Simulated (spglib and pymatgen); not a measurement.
**FeSb structure problem**

FeSb: hexagonal, a = 4.0148 Å, b = 4.0148 Å, c = 5.0198 Å, α = 90.00°, β = 90.00°, γ = 120.00°.

Q: Give the spacings of the planes (320) and (-1 1 3) and the angle between them.

A: d(320) = 0.798 Å, d(-1 1 3) = 1.508 Å, angle between normals 92.9°; both lie in the zone [6 -9 5].

Q: Give the spacings of the planes (221) and (1 3 -2) and the angle between them.

A: d(221) = 0.984 Å, d(1 3 -2) = 0.900 Å, angle between normals 36.0°; both lie in the zone [-7 5 4].

Q: Compute d for (2 -1 1) and (3 1 -2) and their interplanar angle.

A: d(2 -1 1) = 1.864 Å, d(3 1 -2) = 0.900 Å, angle between normals 60.6°; both lie in the zone [175].

The structure is the DFT-relaxed one (GGA, GGA+U or r2SCAN) of Materials Project entry mp-2619. (spglib and pymatgen; tolerance 0.01 Å.)
